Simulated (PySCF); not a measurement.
Gas-phase reaction: Ga2H6 + 4 Cl → 2 GaH + 4 HCl

Energies from PySCF, thermal terms from the rigid-rotor harmonic-oscillator model, ideal gas at 1 bar. † marks an energy on the PBE0/def2-TZVP geometry and frequencies. MP2 and CCSD(T) freeze the core. Open shells (unrestricted): Cl (multiplicity 2); the rest are closed-shell singlets. Spin-orbit splitting is ignored; it lowers the true energy and changes the entropy of Cl. B3LYP is the form with VWN-RPA correlation. Ga: all electrons, no relativistic terms. Ga2H6, GaH: computed as isolated molecules; such fragments, hydroxides, amides, oligomers or adducts are transient or little studied in the gas. MP2 isn't extrapolated to the basis-set limit. CCSD(T) isn't extrapolated to the basis-set limit.

```tsv
level	ΔH°(298 K), kJ
B3LYP/def2-TZVP†	[?]
CCSD(T)/def2-TZVPP†	[?]
M06-2X/def2-TZVP†	[?]
MP2/def2-SVP†	-506
PBE0/def2-QZVP†	-591
r2SCAN/def2-TZVP†	[?]
ωB97M-V/def2-TZVP†	-607
ωB97X-V/def2-TZVP†	-564
```

Question: Fill in the missing entries.

Answer: 
- B3LYP/def2-TZVP†, ΔH°(298 K), kJ: -602
- CCSD(T)/def2-TZVPP†, ΔH°(298 K), kJ: -550
- M06-2X/def2-TZVP†, ΔH°(298 K), kJ: -592
- r2SCAN/def2-TZVP†, ΔH°(298 K), kJ: -549
